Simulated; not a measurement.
# Window, cutoff, shift and broadening in a BSE run on KSrCeSbO6 (F-43m)

Which settings matter for the excitons and spectrum of KSrCeSbO6 (F-43m)?

Calculated with an electronic-structure code; Bethe-Salpeter equation with static RPA screening on PBE, plane waves, PAW; PAW set soft_1.

Report form: the programs' logs are mostly left out.

In doubt: one-shot GW on d or f shells is unsure, so the values of those runs are not to be relied on.

### 1. The starting structure

Symmetry: F-43m, No. 216, cubic system. Conventional cell: a = 8.464 Å, b = 8.464 Å, c = 8.464 Å, α = 90.00°, β = 90.00°, γ = 90.00°. Nearest to K lie 12 O at 2.99 Å. Nearest to Sr lie 12 O at 2.99 Å. Nearest to Ce lie 6 O at 2.22 Å. Sb has 6 O at 2.01 Å nearest. O has 1 Sb at 2.01 Å and 1 Ce at 2.22 Å and 2 Sr at 2.99 Å and 2 K at 2.99 Å nearest. Farther neighbours and most contacts between anions are not listed.

The cell and positions are those that the Materials Project relaxed with its own functionals (PBE, PBE+U or r2SCAN), kept fixed. Spin-orbit coupling is left out unless a step names it.

The rigid shift of the empty bands comes from a G0W0 run on this crystal that is not shown here. Each variant departs from the base; the input differences are printed against the step before.

### 2. 4×4×4 mesh, bands v17 to c7, scissors 2.582 eV, screening to 150 eV, broadening 0.15 eV

Light makes an electron and a hole together. The Bethe-Salpeter equation adds their screened attraction and their exchange, in a window of bands around the gap. The screening is rebuilt for this mesh, statically, with 246 empty bands and 150 eV, which need not match the G0W0 run that gave the shift.

Input file input.yaml:

```yaml
crystal:
  lattice:
    - [0.0, 4.23216437, 4.23216437]
    - [4.23216437, 0.0, 4.23216437]
    - [4.23216437, 4.23216437, 0.0]
  atoms:
    - { symbol: K, position: [0.75, 0.75, 0.75] }
    - { symbol: Sr, position: [0.25, 0.25, 0.25] }
    - { symbol: Ce, position: [0.0, 0.0, 0.0] }
    - { symbol: Sb, position: [0.5, 0.5, 0.5] }
    - { symbol: O, position: [0.73740685, 0.26259315, 0.26259315] }
    - { symbol: O, position: [0.26259315, 0.73740685, 0.73740685] }
    - { symbol: O, position: [0.73740685, 0.73740685, 0.26259315] }
    - { symbol: O, position: [0.26259315, 0.26259315, 0.73740685] }
    - { symbol: O, position: [0.26259315, 0.73740685, 0.26259315] }
    - { symbol: O, position: [0.73740685, 0.26259315, 0.73740685] }
kpoints:
  mp_grid: { grid: [4, 4, 4] }
hamiltonian:
  xc: pbe
  pseudopotentials: { kind: paw, paw: { folder: soft_1 } }
scf:
  occupations: { method: fixed }
gw:
  n_empty_bands: 246
  ecut_chi: 150
  qp_bands: [v1, c1]
  qp_kpoints: []
  bse:
    transition_bands: [v17, c7]
    qp_source: scissors
    spin: both
    broadening: 0.15
    e_max: 11
    de: 0.1
    n_excitons: 12
    scissors: 2.582
```

Command:

```
dft run input.yaml --threads 2 --pin off --max-ram 92160MiB --backend cuda --events-out ev --progress --plain --runs-dir out --devices 1 --max-vram 13GiB
```

It took 50 s on 1 × NVIDIA H100 80GB HBM3 (shared by 6 runs) with 2 threads of AMD EPYC 7R13 (Zen 3), shared host; peak memory 2.2 GiB; 78 s of CPU time.

Numbers from this step:

- RPA ε∞ on this mesh (eigenvalues): 4.520, 4.520, 4.520
- lowest singlet exciton: 3.564 eV
- binding of the lowest state below the direct gap: 0.9406 eV
- direct gap of the transition levels: 4.505 eV
- transitions in the window: 7616
- lowest triplet exciton: 3.560 eV
- triplet binding: 0.9451 eV

The lowest singlet stands at 3.564 eV, 0.941 eV under the least direct gap on its mesh.

Lorentzian half-width 0.15 eV; transition window only. Limits: finite bands, cutoff and mesh; f levels unsure; no spin polarisation; f levels unsure; no spin-orbit coupling. The ε₂ by photon energy; read off at these points:

```tsv
photon energy (eV)	BSE xx=yy=zz	no interaction, no local fields xx=yy=zz
0.00	0	0
0.50	0.00438	0.00292
1.00	0.00933	0.00611
1.50	0.0157	0.00991
2.00	0.0249	0.0148
2.50	0.0407	0.0217
3.00	0.0755	0.0326
3.50	0.213	0.0525
3.90	1.36	0.0854
4.00	1.32	0.0990
4.50	0.860	0.309
5.00	1.52	1.74
5.50	3.94	1.31
6.00	2.51	2.08
6.50	1.01	3.11
6.70	0.776	3.65
7.00	0.548	1.93
7.50	0.341	0.935
8.00	0.605	0.377
8.50	0.233	0.618
9.00	0.0885	0.684
9.50	0.0451	0.304
10.00	0.0233	0.0823
10.50	0.0165	0.0370
11.00	0.0126	0.0240
```

### 3. Changed: levels from G0W0

Each level now takes its own G0W0 correction in place of one rigid shift; window or cutoffs may differ too, as the input shows.

input.yaml: that of step 2 with these lines changed.

```diff
@@ -24,14 +24,13 @@
 gw:
-  n_empty_bands: 246
+  n_empty_bands: 452
   ecut_chi: 150
   qp_bands: [v1, c1]
-  qp_kpoints: []
+  screening: { model: contour_deformation }
   bse:
-    transition_bands: [v17, c7]
-    qp_source: scissors
+    transition_bands: [v6, c7]
+    qp_source: gw
     spin: both
     broadening: 0.15
-    e_max: 11
+    e_max: 9
     de: 0.1
     n_excitons: 12
-    scissors: 2.582
```

Run time: 54 s. Hardware: 1 × NVIDIA H100 80GB HBM3 (shared by 6 runs) with 2 threads; peak memory 2.3 GiB; 70 s of CPU time.

This step gave:

- RPA ε∞ on this mesh (eigenvalues): 4.525, 4.525, 4.525
- lowest singlet exciton: 3.582 eV
- binding of the lowest state below the direct gap: 0.8838 eV
- first strong exciton (over a fiftieth of the strongest listed): 3.806 eV
- direct gap of the transition levels: 4.466 eV
- transitions in the window: 2688
- lowest triplet exciton: 3.578 eV
- triplet binding: 0.8876 eV

The lowest singlet stands at 3.582 eV, 0.884 eV under the least direct gap on its mesh; the first exciton run gave 3.564 eV and 0.941 eV.

### 4. Changed: window v12 to c7

input.yaml: that of step 3 with these lines changed.

```diff
@@ -24,13 +24,14 @@
 gw:
-  n_empty_bands: 452
+  n_empty_bands: 246
   ecut_chi: 150
   qp_bands: [v1, c1]
-  screening: { model: contour_deformation }
+  qp_kpoints: []
   bse:
-    transition_bands: [v6, c7]
-    qp_source: gw
-    spin: both
+    transition_bands: [v12, c7]
+    qp_source: scissors
+    spin: singlet
     broadening: 0.15
-    e_max: 9
-    de: 0.1
+    e_max: 8
+    de: 0.05
     n_excitons: 12
+    scissors: 2.582
```

Elapsed: 28 s, on 1 × NVIDIA H100 80GB HBM3 (shared by 6 runs) with 2 threads; peak memory 2.1 GiB; 36 s of CPU time.

This step gave:

- RPA ε∞ on this mesh (eigenvalues): 4.520, 4.520, 4.520
- lowest singlet exciton: 3.572 eV
- binding of the lowest state below the direct gap: 0.9330 eV
- first strong exciton (over a fiftieth of the strongest listed): 3.941 eV
- direct gap of the transition levels: 4.505 eV
- transitions in the window: 5474

The lowest singlet stands at 3.572 eV, 0.933 eV under the least direct gap on its mesh; the first exciton run gave 3.564 eV and 0.941 eV.

The ε₂ has structure finer than the step of the table below, so its rows give means over 0.2 eV, whole bins alone (the curve runs from 0 to 8 eV). Peaks (eV: height): BSE xx=yy=zz 3.95: 1.46, 5.55: 3.42; no interaction, no local fields xx=yy=zz 5.00: 1.73, 6.70: 3.46.

Lorentzian half-width 0.15 eV; transition window only. Limits: finite bands, cutoff and mesh; f levels unsure; no spin polarisation; f levels unsure; no spin-orbit coupling. The ε₂ by photon energy; means over each step:

```tsv
photon energy (eV)	BSE xx=yy=zz	no interaction, no local fields xx=yy=zz
0.2	0.00151	0.00104
0.4	0.00306	0.00210
0.6	0.00467	0.00319
0.8	0.00638	0.00433
1.0	0.00824	0.00553
1.2	0.0103	0.00683
1.4	0.0126	0.00824
1.6	0.0153	0.00980
1.8	0.0185	0.0115
2.0	0.0223	0.0135
2.2	0.0271	0.0158
2.4	0.0332	0.0185
2.6	0.0414	0.0217
2.8	0.0529	0.0256
3.0	0.0702	0.0304
3.2	0.0990	0.0365
3.4	0.155	0.0445
3.6	0.301	0.0555
3.8	0.823	0.0712
4.0	1.27	0.0956
4.2	0.924	0.138
4.4	1.01	0.226
4.6	0.938	0.479
4.8	1.05	1.12
5.0	1.29	1.67
5.2	1.83	1.56
5.4	2.88	1.31
5.6	3.31	1.32
5.8	2.65	1.48
6.0	2.17	2.08
6.2	1.80	2.89
6.4	1.26	3.20
6.6	0.708	3.22
6.8	0.451	2.79
7.0	0.265	1.59
7.2	0.187	0.931
7.4	0.141	0.493
7.6	0.0865	0.309
7.8	0.0621	0.199
```

### 5. Changed: window v18 to c7

input.yaml: that of step 4 with these lines changed.

```diff
@@ -29,3 +29,3 @@
   bse:
-    transition_bands: [v12, c7]
+    transition_bands: [v18, c7]
     qp_source: scissors
@@ -33,4 +33,4 @@
     broadening: 0.15
-    e_max: 8
-    de: 0.05
+    e_max: 14
+    de: 0.1
     n_excitons: 12
```

Run time: 29 s. Hardware: 1 × NVIDIA H100 80GB HBM3 (shared by 6 runs) with 2 threads; peak memory 2.2 GiB; 41 s of CPU time.

Numbers from this step:

| Property | Result |
| --- | --- |
| RPA ε∞ on this mesh (eigenvalues) | 4.520, 4.520, 4.520 |
| lowest singlet exciton | 3.564 eV |
| binding of the lowest state below the direct gap | 0.9406 eV |
| direct gap of the transition levels | 4.505 eV |
| transitions in the window | 8064 |

The lowest singlet stands at 3.564 eV, 0.941 eV under the least direct gap on its mesh; the first exciton run gave 3.564 eV and 0.941 eV.

Lorentzian half-width 0.15 eV; transition window only. Limits: finite bands, cutoff and mesh; f levels unsure; no spin polarisation; f levels unsure; no spin-orbit coupling. ε₂ against photon energy; read off at these points:

```tsv
photon energy (eV)	BSE xx=yy=zz	no interaction, no local fields xx=yy=zz
0.00	0	0
0.50	0.00438	0.00293
1.00	0.00934	0.00612
1.50	0.0157	0.00991
2.00	0.0249	0.0148
2.50	0.0408	0.0217
3.00	0.0756	0.0326
3.50	0.214	0.0525
3.90	1.36	0.0854
4.00	1.32	0.0991
4.50	0.855	0.309
5.00	1.52	1.74
5.50	3.94	1.31
6.00	2.50	2.08
6.50	1.01	3.11
6.70	0.773	3.65
7.00	0.549	1.93
7.50	0.345	0.935
7.80	0.667	0.538
8.00	0.609	0.377
8.50	0.228	0.618
9.00	0.0871	0.684
9.50	0.0448	0.304
10.00	0.0233	0.0823
10.50	0.0166	0.0371
11.00	0.0131	0.0243
11.50	0.0114	0.0185
12.00	0.00879	0.0193
12.50	0.00691	0.0137
13.00	0.00572	0.00912
13.50	0.00486	0.00737
14.00	0.00419	0.00617
```

### 6. Changed: screening cutoff 40 eV

input.yaml: that of step 5 with these lines changed.

```diff
@@ -25,3 +25,3 @@
   n_empty_bands: 246
-  ecut_chi: 150
+  ecut_chi: 40
   qp_bands: [v1, c1]
@@ -29,3 +29,3 @@
   bse:
-    transition_bands: [v18, c7]
+    transition_bands: [v17, c7]
     qp_source: scissors
@@ -33,3 +33,3 @@
     broadening: 0.15
-    e_max: 14
+    e_max: 11
     de: 0.1
```

It took 22 s on 1 × NVIDIA H100 80GB HBM3 (shared by 6 runs) with 2 threads; peak memory 1.6 GiB.

This step gave:

```yaml
rpa_eps_infinity_on_this_mesh_eigenvalues: 4.606, 4.606, 4.606
lowest_singlet_exciton: 3.580 eV
binding_of_the_lowest_state_below_the_direct_gap: 0.9247 eV
direct_gap_of_the_transition_levels: 4.505 eV
transitions_in_the_window: 7616
```

The lowest singlet stands at 3.580 eV, 0.925 eV under the least direct gap on its mesh; the first exciton run gave 3.564 eV and 0.941 eV.

### 7. Changed: screening cutoff 80 eV

input.yaml: that of step 6 with these lines changed.

```diff
@@ -25,3 +25,3 @@
   n_empty_bands: 246
-  ecut_chi: 40
+  ecut_chi: 80
   qp_bands: [v1, c1]
```

The job ended after 21 s (1 × NVIDIA H100 80GB HBM3 (shared by 6 runs) with 2 threads; peak memory 1.8 GiB).

This step gave:

| Property | Result |
| --- | --- |
| RPA ε∞ on this mesh (eigenvalues) | 4.570, 4.570, 4.570 |
| lowest singlet exciton | 3.568 eV |
| binding of the lowest state below the direct gap | 0.9363 eV |
| direct gap of the transition levels | 4.505 eV |
| transitions in the window | 7616 |

The lowest singlet stands at 3.568 eV, 0.936 eV under the least direct gap on its mesh; the first exciton run gave 3.564 eV and 0.941 eV.

### 8. Changed: screening cutoff 220 eV

input.yaml: that of step 7 with these lines changed.

```diff
@@ -25,3 +25,3 @@
   n_empty_bands: 246
-  ecut_chi: 80
+  ecut_chi: 220
   qp_bands: [v1, c1]
```

Elapsed: 31 s, on 1 × NVIDIA H100 80GB HBM3 (shared by 6 runs) with 2 threads; peak memory 3.2 GiB; 40 s of CPU time.

This step gave:

| Property | Result |
| --- | --- |
| RPA ε∞ on this mesh (eigenvalues) | 4.502, 4.502, 4.502 |
| lowest singlet exciton | 3.564 eV |
| binding of the lowest state below the direct gap | 0.9403 eV |
| direct gap of the transition levels | 4.505 eV |
| transitions in the window | 7616 |

The lowest singlet stands at 3.564 eV, 0.940 eV under the least direct gap on its mesh; the first exciton run gave 3.564 eV and 0.941 eV.

### 9. Changed: no scissors

input.yaml: that of step 8 with these lines changed.

```diff
@@ -25,3 +25,3 @@
   n_empty_bands: 246
-  ecut_chi: 220
+  ecut_chi: 150
   qp_bands: [v1, c1]
@@ -33,5 +33,5 @@
     broadening: 0.15
-    e_max: 11
-    de: 0.1
+    e_max: 8
+    de: 0.05
     n_excitons: 12
-    scissors: 2.582
+    scissors: 0.0
```

Run time: 33 s. Hardware: 1 × NVIDIA H100 80GB HBM3 (shared by 6 runs) with 2 threads; peak memory 2.2 GiB.

Numbers from this step:

| Quantity | Value |
| --- | --- |
| RPA ε∞ on this mesh (eigenvalues) | 4.520, 4.520, 4.520 |
| lowest singlet exciton | 0.9821 eV |
| binding of the lowest state below the direct gap | 0.9406 eV |
| direct gap of the transition levels | 1.923 eV |
| transitions in the window | 7616 |

The lowest singlet stands at 0.982 eV, 0.941 eV under the least direct gap on its mesh; the first exciton run gave 3.564 eV and 0.941 eV.

### 10. Changed: broadening 0.5 eV

input.yaml: that of step 9 with these lines changed.

```diff
@@ -32,6 +32,6 @@
     spin: singlet
-    broadening: 0.15
-    e_max: 8
-    de: 0.05
+    broadening: 0.5
+    e_max: 11
+    de: 0.1
     n_excitons: 12
-    scissors: 0.0
+    scissors: 2.582
```

The job ended after 26 s (1 × NVIDIA H100 80GB HBM3 (shared by 6 runs) with 2 threads; peak memory 2.2 GiB).

This step gave:

* RPA ε∞ on this mesh (eigenvalues): 4.520, 4.520, 4.520
* lowest singlet exciton: 3.564 eV
* binding of the lowest state below the direct gap: 0.9406 eV
* direct gap of the transition levels: 4.505 eV
* transitions in the window: 7616

The lowest singlet stands at 3.564 eV, 0.941 eV under the least direct gap on its mesh; the first exciton run gave 3.564 eV and 0.941 eV.

Lorentzian half-width 0.5 eV; transition window only. Limits: finite bands, cutoff and mesh; f levels unsure; no spin polarisation; f levels unsure; no spin-orbit coupling. The ε₂ by photon energy; read off at these points:

```tsv
photon energy (eV)	BSE xx=yy=zz	no interaction, no local fields xx=yy=zz
0.00	0	0
0.50	0.0143	0.00962
1.00	0.0304	0.0201
1.50	0.0509	0.0325
2.00	0.0801	0.0484
2.50	0.128	0.0706
3.00	0.222	0.105
3.50	0.454	0.164
4.00	0.856	0.287
4.50	1.07	0.600
5.00	1.58	1.14
5.50	2.29	1.38
5.60	2.31	1.44
6.00	1.97	1.85
6.50	1.25	2.27
7.00	0.777	1.77
7.50	0.576	1.08
8.00	0.502	0.701
8.50	0.322	0.633
9.00	0.182	0.576
9.50	0.111	0.371
10.00	0.0740	0.195
10.50	0.0538	0.114
11.00	0.0414	0.0773
```

### 11. Changed: recursion on 4×4×4, window v18 to c7

input.yaml: that of step 10 with these lines changed.

```diff
@@ -29,9 +29,9 @@
   bse:
-    transition_bands: [v17, c7]
+    transition_bands: [v18, c7]
     qp_source: scissors
     spin: singlet
-    broadening: 0.5
-    e_max: 11
+    broadening: 0.15
+    e_max: 15
     de: 0.1
-    n_excitons: 12
+    n_excitons: 0
     scissors: 2.582
```

It took 32 s on 1 × NVIDIA H100 80GB HBM3 (shared by 6 runs) with 2 threads; peak memory 2.1 GiB.

This step gave:

```yaml
rpa_eps_infinity_on_this_mesh_eigenvalues: 4.520, 4.520, 4.520
```

Lorentzian half-width 0.15 eV; transition window only. Limits: finite bands, cutoff and mesh; f levels unsure; no spin polarisation; f levels unsure; no spin-orbit coupling; exciton not shown settled in the k mesh. Table of ε₂ by photon energy; read off at these points:

```tsv
photon energy (eV)	BSE xx=yy=zz	no interaction, no local fields xx=yy=zz
0.00	0	0
0.50	0.00438	0.00293
1.00	0.00934	0.00612
1.50	0.0157	0.00991
2.00	0.0249	0.0148
2.50	0.0408	0.0217
3.00	0.0756	0.0326
3.50	0.214	0.0525
3.90	1.36	0.0854
4.00	1.32	0.0991
4.50	0.855	0.309
5.00	1.52	1.74
5.50	3.94	1.31
6.00	2.50	2.08
6.50	1.01	3.11
6.70	0.773	3.65
7.00	0.549	1.93
7.50	0.345	0.935
7.80	0.667	0.538
8.00	0.609	0.377
8.50	0.228	0.618
9.00	0.0871	0.684
9.50	0.0448	0.304
10.00	0.0233	0.0823
10.50	0.0166	0.0371
11.00	0.0131	0.0243
11.50	0.0114	0.0185
12.00	0.00879	0.0193
12.50	0.00691	0.0137
13.00	0.00572	0.00912
13.50	0.00486	0.00737
14.00	0.00419	0.00617
14.50	0.00364	0.00525
15.00	0.00319	0.00453
```

(Part 1 of 2 ends here.)

[Paths, hosts, dates, memory and timing lines, banners, echoed tables and standing remarks are left out of the program output.]

[Logs are printed without paths, hosts, clocks, repeated set-up lines and the standing remarks that a program may print on its own settings, such as how far it seeks lower states.]

[Runs of the session that timed out or met a known fault of the program may be left out.]

[Cells called generated may have been cut or substituted from an entry of the Crystallography Open Database or the Materials Project.]

[Hosts, paths, dates, database ids (printed as entryN), source tags and the programs' standing remarks are cut or masked in the printed files.]
